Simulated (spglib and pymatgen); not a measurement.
K(NiS)2: tetragonal, a = 3.8158 Å, b = 3.8158 Å, c = 12.5210 Å, α = 90.00°, β = 90.00°, γ = 90.00°.

Task: Give the spacings of the planes (1 -2 1) and (-1 -1 2) and the angle between them.

Result: d(1 -2 1) = 1.691 Å, d(-1 -1 2) = 2.478 Å, angle between normals 70.1°; both lie in the zone [-1 -1 -1].

Task: Give the spacings of the planes (1 -1 2) and (3 -2 3) and the angle between them.

Result: d(1 -1 2) = 2.478 Å, d(3 -2 3) = 1.026 Å, angle between normals 14.0°; both lie in the zone [131].

Task: Give the spacings of the planes (2 -2 1) and (-1 -2 3) and the angle between them.

Result: d(2 -2 1) = 1.341 Å, d(-1 -2 3) = 1.580 Å, angle between normals 70.6°; both lie in the zone [-4 -7 -6].

The structure is the DFT-relaxed one (GGA, GGA+U or r2SCAN) of Materials Project entry mp-558518. Worked out with spglib and pymatgen to 0.01 Å.
